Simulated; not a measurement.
# CaSiSe3 (built on the sites of a database entry of CaSiO3): a soft mode frozen in, part 2 of 2

Aim: this structure of CaSiSe3 (built on the sites of a database entry of CaSiO3) is to be tested for unstable modes, and one is followed downhill.

DFT PBEsol, scalar-relativistic, plane waves, PAW.

So far, highest frequency on the path or at a solved wavevector (cm⁻¹): step 2 (phonons on a q mesh) 325. Also lowest frequency on the path (cm⁻¹): step 2 -103.

The structure was built from a prototype and need not be the compound's stable phase.

## 5. Energy along the mode, all amplitudes (two of the runs are shown above)

An imaginary frequency means negative curvature, so the energy should fall and then rise again as anharmonic terms take over.

Numbers from this step:

- depth at the lowest point sampled: 14.16 meV/atom
- largest atomic shift at that point: 0.32 Å

The energy from the parent by largest atomic shift:

| largest atomic shift (Å) | energy from the parent (meV/atom) |
| --- | --- |
| 0.000 | 0 |
| 0.040 | -0.574 |
| 0.080 | -2.17 |
| 0.140 | -5.75 |
| 0.220 | -10.9 |
| 0.320 | -14.2 |
| 0.450 | -1.13 |
| 0.600 | 71.9 |

Displacement at unit largest shift by atom:

| atom | x (Å) | y (Å) | z (Å) | size |
| --- | --- | --- | --- | --- |
| Ca1 | 0.00 | -0.29 | -0.51 | 0.59 |
| Ca2 | 0.00 | 0.29 | 0.51 | 0.59 |
| Si3 | 0.00 | -0.16 | -0.09 | 0.18 |
| Si4 | 0.00 | 0.16 | 0.09 | 0.18 |
| Se5 | 0.00 | 0.00 | 0.00 | 0.00 |
| Se6 | 0.00 | 0.00 | 0.00 | 0.00 |
| Se7 | 0.00 | 0.00 | 0.00 | 0.00 |
| Se8 | 0.00 | 0.00 | 0.00 | 0.00 |
| Se9 | 0.00 | 0.87 | 0.49 | 1.00 |
| Se10 | 0.00 | -0.87 | -0.49 | 1.00 |

The lowest of the steps tried is at 0.32 Å, 14.2 meV/atom below the parent; the bottom of the well need not coincide with a step.

## 6. Relaxing from the distorted cell

Starting from the lowest point found, all atoms and the cell are let go, so that strain and other modes of the same symmetry can join in.

Contents of input.yaml:

```yaml
crystal:
  lattice:
    - [-4.8490180453, 0.0, 0.0]
    - [0.0, -4.8490180453, -4.8490180453]
    - [0.0, -4.8490180453, 4.8490180453]
  atoms:
    - { symbol: Ca, position: [0.5, 0.0263610099, 0.4924907996] }
    - { symbol: Ca, position: [0.5, 0.4736389901, 0.0075092004] }
    - { symbol: Si, position: [0.0, 0.5082597204, 0.5023528649] }
    - { symbol: Si, position: [0.0, 0.9917402796, -0.0023528649] }
    - { symbol: Se, position: [0.0, 0.25, 0.25] }
    - { symbol: Se, position: [0.0, 0.75, 0.75] }
    - { symbol: Se, position: [0.0, 0.25, 0.75] }
    - { symbol: Se, position: [0.0, 0.75, 0.25] }
    - { symbol: Se, position: [0.5, 0.4551214155, 0.4872158811] }
    - { symbol: Se, position: [0.5, 1.0448785845, 1.0127841189] }
kpoints:
  mp_grid: { grid: [8, 6, 6] }
hamiltonian:
  xc: pbesol
scf:
  occupations: { method: methfessel_paxton, width: 0.2 }
output:
  forces: true
  stress: true
  eigenvalues: true
relax:
  adjacent_minimum: "off"
  f_tol: 0.002
  max_steps: 120
  cell: { stress_tol: 0.03 }
```

The run is started by

```bash
$ dft run input.yaml --threads 8 --pin off --max-ram 14336MiB --backend cpu --events-out ev --progress --plain --runs-dir out
```

Numbers of over 12 decimals in the logs are rounded to 6 here.

The log of the run:

```text
[...]
Crystal: 10 atoms, lattice volume = 228.030 Å³
Basis set: ecut = 420 eV, 4421 PW (Γ), exchange–correlation on 72×96×96 points (8 copies of the dense FFT grid, shifted against one another)
Bands: 75, of which v1, the nominal top of the filled ones, is band 62 counted from 1 (61 counted from 0)
Symmetry: 4 space group operations
[...]
k-points: 100 of 288
[...]
SCF iter   1: F=—  HF=-37382.188123 eV  |F-HF|=—  |Δ(HF+E_count)|=         —  Δρ=3.76e-3  dr2=6.43e-2  ethr=1.77e-3  ⟨swp⟩=8.0  Hψ=32560  notcnv=0
[...]
SCF iter   8: F=-37382.170605 eV  HF=-37382.170605 eV  |F-HF|=3.00e-8  |Δ(HF+E_count)|=   4.06e-8  S|Δr|=    0.00e0  Δρ=3.35e-6  dr2=6.16e-8  ethr=8.06e-11  ⟨swp⟩=8.5  Hψ=35213  notcnv=0
SCF 1 converged in 8 iterations: F = -37382.170605 eV  dr2 = 6.16e-8
[...]
relax step   1: F+E_penalty+E_count = -37382.17060507 eV  Δ(F+E_penalty+E_count) = +0.000e0 eV  max|allowed force component| = 1.343e-1 eV/Å  Δτ_max = 0.0000 Å  P = +0.585 GPa  Ω = 228.030 Å³  (8 SCF iters, dr2 threshold 1.00e-7 eV, accepted)
Crystal: 10 atoms, lattice volume = 229.356 Å³
Basis set: ecut = 420 eV, 4453 PW (Γ), exchange–correlation on 72×96×96 points (8 copies of the dense FFT grid, shifted against one another)
[...]
SCF iter   7: F=-37382.245938 eV  HF=-37382.245938 eV  |F-HF|=7.23e-8  |Δ(HF+E_count)|=   3.19e-7  S|Δr|=    0.00e0  Δρ=3.73e-6  dr2=8.37e-8  ethr=8.06e-10  ⟨swp⟩=6.4  Hψ=30619  notcnv=0
SCF 2 converged in 7 iterations: F = -37382.245938 eV  dr2 = 8.37e-8
relax step   2: F+E_penalty+E_count = -37382.24593815 eV  Δ(F+E_penalty+E_count) = -7.533e-2 eV  max|allowed force component| = 1.758e-1 eV/Å  Δτ_max = 0.0748 Å  P = +0.154 GPa  Ω = 229.356 Å³  energy of the carried Pulay correction = -1.106e-4 eV  (7 SCF iters, dr2 threshold 1.00e-6 eV, accepted)
Crystal: 10 atoms, lattice volume = 230.151 Å³
Basis set: ecut = 420 eV, 4507 PW (Γ), exchange–correlation on 72×96×96 points (8 copies of the dense FFT grid, shifted against one another)
[...]
SCF iter   8: F=-37382.337824 eV  HF=-37382.337824 eV  |F-HF|=4.10e-8  |Δ(HF+E_count)|=   1.70e-7  S|Δr|=    0.00e0  Δρ=3.10e-6  dr2=4.28e-8  ethr=8.06e-10  ⟨swp⟩=8.6  Hψ=34923  notcnv=0
SCF 3 converged in 8 iterations: F = -37382.337824 eV  dr2 = 4.28e-8
relax step   3: F+E_penalty+E_count = -37382.33782379 eV  Δ(F+E_penalty+E_count) = -9.189e-2 eV  max|allowed force component| = 2.639e-1 eV/Å  Δτ_max = 0.1954 Å  P = -0.088 GPa  Ω = 230.151 Å³  energy of the carried Pulay correction = -1.766e-4 eV  (8 SCF iters, dr2 threshold 1.00e-6 eV, accepted)
[... from here on, the SCF cycles and remarks between the steps are left out ...]
relax step   4: F+E_penalty+E_count = -37382.41142068 eV  Δ(F+E_penalty+E_count) = -7.360e-2 eV  max|allowed force component| = 1.454e-1 eV/Å  Δτ_max = 0.1947 Å  P = -0.428 GPa  Ω = 231.244 Å³  energy of the carried Pulay correction = -2.669e-4 eV  (7 SCF iters, dr2 threshold 1.00e-6 eV, accepted)
relax step   5: F+E_penalty+E_count = -37382.44998072 eV  Δ(F+E_penalty+E_count) = -3.856e-2 eV  max|allowed force component| = 1.119e-1 eV/Å  Δτ_max = 0.0520 Å  P = -0.237 GPa  Ω = 230.504 Å³  energy of the carried Pulay correction = -2.058e-4 eV  (6 SCF iters, dr2 threshold 1.00e-6 eV, accepted)
relax step   6: F+E_penalty+E_count = -37382.45444120 eV  Δ(F+E_penalty+E_count) = -4.460e-3 eV  max|allowed force component| = 4.783e-2 eV/Å  Δτ_max = 0.0413 Å  P = +0.388 GPa  Ω = 228.274 Å³  energy of the carried Pulay correction = -2.042e-5 eV  (6 SCF iters, dr2 threshold 7.82e-7 eV, accepted)
relax step   7: F+E_penalty+E_count = -37382.45433182 eV  Δ(F+E_penalty+E_count) = +1.094e-4 eV  max|allowed force component| = 9.706e-2 eV/Å  Δτ_max = 0.0383 Å  P = -0.294 GPa  Ω = 231.018 Å³  energy of the carried Pulay correction = -2.482e-4 eV  (6 SCF iters, dr2 threshold 8.28e-7 eV, accepted)
relax step   8: F+E_penalty+E_count = -37382.45888845 eV  Δ(F+E_penalty+E_count) = -4.557e-3 eV  max|allowed force component| = 1.389e-2 eV/Å  Δτ_max = 0.0178 Å  P = -0.018 GPa  Ω = 229.813 Å³  energy of the carried Pulay correction = -1.486e-4 eV  (5 SCF iters, dr2 threshold 7.96e-7 eV, accepted)
relax step   9: F+E_penalty+E_count = -37382.45896669 eV  Δ(F+E_penalty+E_count) = -7.824e-5 eV  max|allowed force component| = 2.821e-3 eV/Å  Δτ_max = 0.0019 Å  P = +0.001 GPa  Ω = 229.755 Å³  energy of the carried Pulay correction = -1.438e-4 eV  (5 SCF iters, dr2 threshold 1.21e-8 eV, accepted)
relax step  10: F+E_penalty+E_count = -37382.45897439 eV  Δ(F+E_penalty+E_count) = -7.697e-6 eV  max|allowed force component| = 5.033e-4 eV/Å  Δτ_max = 0.0018 Å  P = -0.002 GPa  Ω = 229.783 Å³  energy of the carried Pulay correction = -1.460e-4 eV  (7 SCF iters, dr2 threshold 4.97e-10 eV, accepted)
Basis set: ecut = 420 eV, 4479 PW (Γ), exchange–correlation on 64×96×96 points (8 copies of the dense FFT grid, shifted against one another)
[...]
SCF iter   7: F=-37382.459322 eV  HF=-37382.459322 eV  |F-HF|=0.00e0  |Δ(HF+E_count)|=  8.73e-11  S|Δr|=    0.00e0  Δρ=4.09e-8  dr2=5.82e-12  ethr=1.00e-12  ⟨swp⟩=5.2  Hψ=28570  notcnv=0
SCF 11 converged in 7 iterations: F = -37382.459322 eV  dr2 = 5.82e-12
relax step  11: F+E_penalty+E_count = -37382.45932210 eV  Δ(F+E_penalty+E_count) = -3.477e-4 eV  max|allowed force component| = 4.876e-4 eV/Å  Δτ_max = 0.0000 Å  P = -0.002 GPa  Ω = 229.783 Å³  stress off target by 4.16e-3 GPa  SCF on the basis re-selected at this cell (its energy is not comparable with the rows above)  (7 SCF iters)
basis re-selected at this cell: Δ(F+E_penalty+E_count) = -3.477e-4 eV, ΔP = +0.000 GPa vs the last step (what re-selecting the basis moved, of the pressure what is left beyond the Pulay correction that the steps carried, after the strain that the cell walked since its last selection, with what the two solves' SCF thresholds leave and, on support functions, any second-order correction that the steps lacked; it is no measure of the basis error at this ecutwfc). The dense FFT grid was sized anew with the basis: this SCF ran on 32×48×48 points, the steps before it on 36×48×48, so part of this shift can come from that change (see relax.cell in the input reference). [rest of the remark cut]
SCF converged after 7 iterations
[...]
Free energy (F): -37382.459322 eV
[...]
Internal energy: -37382.461817 eV  (E = F + TS)
E sigma→0 (E₀):  -37382.459946 eV
Entropy (-TS):   0.002495 eV (0.250 meV/atom)
Fermi energy:    8.397332 eV
Step filling:    the computed levels leave a gap of 0.0072 eV = 0.0 smearing widths at the electron count; against every level under it full and every level over it empty, smearing changes F+E_penalty+E_count by +1.030 meV and its σ→0 estimate by +0.406 meV
[...]
--- Forces (eV/Å), atoms counted from 1 ---
  atom   1  Ca     0.00000000     0.00003753    -0.00048759
  atom   2  Ca     0.00000000    -0.00003753     0.00048759
  atom   3  Si     0.00000000    -0.00003254     0.00005050
  atom   4  Si     0.00000000     0.00003254    -0.00005050
  atom   5  Se     0.00000000     0.00000000     0.00000000
  atom   6  Se     0.00000000     0.00000000     0.00000000
  atom   7  Se     0.00000000     0.00000000     0.00000000
  atom   8  Se     0.00000000     0.00000000     0.00000000
  atom   9  Se     0.00000000     0.00005569    -0.00002658
  atom  10  Se     0.00000000    -0.00005569     0.00002658
  max |Σ_I F_I| component: 3.39e-21 eV/Å
--- Stress (GPa, compression-positive) ---
       -0.004162       0.000000       0.000000
        0.000000      -0.000177      -0.000109
        0.000000      -0.000109      -0.000729
  P = ⅓ Tr σ = -0.0017 GPa (-0.017 kbar)
--- Band table (eV; the first three rows and the last of 100) ---
  k-point 0: bands = [... 58 lower, 7.3767, 7.4517, 7.7122, 8.0564, 8.4985, 9.6120, 10.2426, 10.5777, ... 9 higher]
  k-point 1: bands = [... 58 lower, 7.3789, 7.4142, 7.6822, 7.9464, 8.3214, 9.6278, 10.4725, 10.8247, ... 9 higher]
  k-point 2: bands = [... 58 lower, 7.3495, 7.5457, 7.6760, 7.7386, 8.0506, 9.1109, 11.0769, 11.2241, ... 9 higher]
  k-point 99: bands = [... 58 lower, 7.0806, 7.8133, 8.2511, 8.8297, 9.7520, 10.3465, 10.6543, 11.3382, ... 9 higher]
--- Relaxed structure (10 steps of the walk, 10 accepted, 1 SCFs on fresh bases) ---
  F+E_penalty+E_count = -37382.45932210 eV   max|allowed force component| = 4.876e-4 eV/Å   (the final SCF, on the basis selected at the relaxed cell)
  cell:  # Å, volume = 229.7828 Å³
    - [-4.576725, 0.0, 0.0]
    - [0.0, -4.952560, -5.068822]
    - [0.0, -4.952513, 5.068774]
  atoms:
    - { symbol: Ca, position: [0.5, 0.010511, 0.489504] }
    - { symbol: Ca, position: [0.5, 0.489489, 0.010496] }
    - { symbol: Si, position: [0, 0.507071, 0.507065] }
    - { symbol: Si, position: [0, 0.992929, -0.00706493] }
    - { symbol: Se, position: [0, 0.250000, 0.250000] }
    - { symbol: Se, position: [0, 0.750000, 0.75] }
    - { symbol: Se, position: [0, 0.250000, 0.75] }
    - { symbol: Se, position: [0, 0.750000, 0.250000] }
    - { symbol: Se, position: [0.5, 0.431820, 0.431818] }
    - { symbol: Se, position: [0.5, 1.068180, 1.068182] }
```

It took 96 s on 8 threads of Intel Xeon 6975P-C (Granite Rapids), shared host; peak memory 1.9 GiB; 12 min of CPU time.

Step by step:

| step | energy less that of the first step (eV) | largest force component (eV/Å) | pressure (GPa) | volume (Å³) |
| --- | --- | --- | --- | --- |
| 1 | 0.0000 | 0.1343 | 0.58 | 228.03 |
| 2 | -0.0753 | 0.1758 | 0.15 | 229.36 |
| 3 | -0.1672 | 0.2639 | -0.09 | 230.15 |
| 4 | -0.2408 | 0.1454 | -0.43 | 231.24 |
| 5 | -0.2794 | 0.1119 | -0.24 | 230.50 |
| 6 | -0.2838 | 0.0478 | 0.39 | 228.27 |
| 7 | -0.2837 | 0.0971 | -0.29 | 231.02 |
| 8 | -0.2883 | 0.0139 | -0.02 | 229.81 |
| 9 | -0.2884 | 0.0028 | 0.00 | 229.76 |
| 10 | -0.2884 | 0.0005 | 0.00 | 229.78 |
| 11* | -0.2887 | 0.0005 | 0.00 | 229.78 |

Relaxation steps marked * repeat the geometry before them on a plane-wave basis chosen anew for their cell, so energy and pressure can jump there.

Forces are held to the 4 operations that the run works with; a distortion that breaks them can't arise in this run.

| cell as run | before | after | change |
| --- | --- | --- | --- |
| a (Å) | 4.849 | 4.577 | -5.6 % |
| b (Å) | 6.858 | 7.087 | +3.3 % |
| c (Å) | 6.858 | 7.087 | +3.3 % |
| α (°) | 90.00 | 91.33 | +1.5 % |
| volume (Å³/atom) | 22.80 | 22.98 | +0.8 % |

The atoms that moved most (Å, as changes of fractional coordinates times the final cell):

| atom | dx | dy | dz | length |
| --- | --- | --- | --- | --- |
| Se10 | 0.000 | -0.390 | 0.163 | 0.422 |
| Se9 | 0.000 | 0.390 | -0.163 | 0.422 |
| Ca2 | 0.000 | -0.093 | -0.065 | 0.114 |
| Ca1 | 0.000 | 0.093 | 0.065 | 0.114 |
| Si4 | 0.000 | 0.017 | -0.030 | 0.035 |
| Si3 | 0.000 | -0.017 | 0.030 | 0.035 |

The relaxed structure:

```xyz
10
Lattice="-4.5767 0.0000 0.0000 0.0000 -4.9526 -5.0688 0.0000 -4.9525 5.0688" Properties=species:S:1:pos:R:3 pbc="T T T"
Ca   -2.2884   -2.4763    2.4279
Ca   -2.2884   -2.4762   -2.4279
Si    0.0000   -5.0225   -0.0001
Si    0.0000   -4.8826   -5.0688
Se    0.0000   -2.4763    0.0000
Se    0.0000   -7.4288    0.0000
Se    0.0000   -4.9525    2.5344
Se    0.0000   -4.9525   -2.5344
Se   -2.2884   -4.2772    0.0000
Se   -2.2884  -10.5804    0.0000
```

Numbers from this step:

| Property | Result |
| --- | --- |
| pressure | -0.001689 GPa |
| volume per atom | 22.98 Å³ |

The distorted start has space group P2/m; the relaxation ends in Cmmm.

## 7. Summary of results

| Property | Result |
| --- | --- |
| unstable mode of the parent | q = (0, -0.5, -0.5), 103i cm⁻¹ |
| depth at the lowest point sampled | 14.2 meV/atom |
| largest atomic shift at that point | 0.32 Å |
| space group reached (within 0.01 Å) | Cmmm |
| energy gained over the parent (first relaxation, on the mesh of the frozen mode) | 43.3 meV/atom |
| volume per atom, phase reached | 23.0 Å³ |

Along this mode the structure falls into Cmmm, 43.3 meV/atom below the parent. At the parent's cell the well is 14.16 meV/atom deep on the steps tried, with its lowest point at a shift of 0.32 Å. Relaxing atoms and cell changes the gain by +29.18 meV/atom against the lowest step (energies at zero smearing). Most of the total comes from this relaxation. The modes of the phase reached were not computed on this path. Of the 6 patterns followed to their end from this parent, this one ends 186 meV/atom above the lowest, Amm2. Each path keeps the symmetry of its pattern, so a lower phase may lie along a pattern not tried. With no gap, or one that is small against the smearing, the frequencies hang on the k mesh and the smearing, most of all near Kohn anomalies. The starting cell was built on a prototype and not taken from a measurement, so the phase need not exist.

[Logs are printed without paths, hosts, clocks, repeated set-up lines and the standing remarks that a program may print on its own settings, such as how far it seeks lower states.]

[Hosts, paths, dates, database ids (printed as entryN), source tags and the programs' standing remarks are cut or masked in the printed files.]
